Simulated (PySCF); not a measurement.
Gas-phase reaction: 5 CH₃CN = (CH₃)₂NH + 4 CH + 4 HCN

Method: PySCF energies plus ideal-gas RRHO corrections (1 bar). † marks an energy on the PBE0/def2-TZVP geometry and frequencies. Open shells (unrestricted): CH (multiplicity 2, electronic degeneracy 4); the rest are closed-shell singlets. Spin-orbit splitting is ignored; it lowers the true energy and changes the entropy of CH. B3LYP is the form with VWN-RPA correlation. The harmonic model lacks anharmonicity and excited electronic states, which grow with temperature; levels with a mode under 35 cm⁻¹ are left out. Internal rotation in (CH₃)₂NH is treated as a harmonic vibration of one conformer, which makes the entropy rough. Warning, spin contamination: CH (B3LYP/def2-TZVP†, BLYP/def2-TZVP†, M06-2X/def2-TZVP†).

ΔH° and ΔS° at 298 K: B3LYP/def2-TZVP† 2496 kJ, 596 J/K; BLYP/def2-TZVP† 2479 kJ, 596 J/K; M06-2X/def2-TZVP† 2553 kJ, 596 J/K.

Task: With the heat capacities included, give log10 K (1 bar) at 600, 1200, 1400, 1800, 2500 K from B3LYP/def2-TZVP†, BLYP/def2-TZVP†, M06-2X/def2-TZVP†.

Result: 
```tsv
T (K)	B3LYP/def2-TZVP†	BLYP/def2-TZVP†	M06-2X/def2-TZVP†
600	-185.6	-184.1	-190.5
1200	-76.3	-75.5	-78.7
1400	-60.6	-60.0	-62.7
1800	-39.9	-39.4	-41.5
2500	-19.6	-19.2	-20.8
```
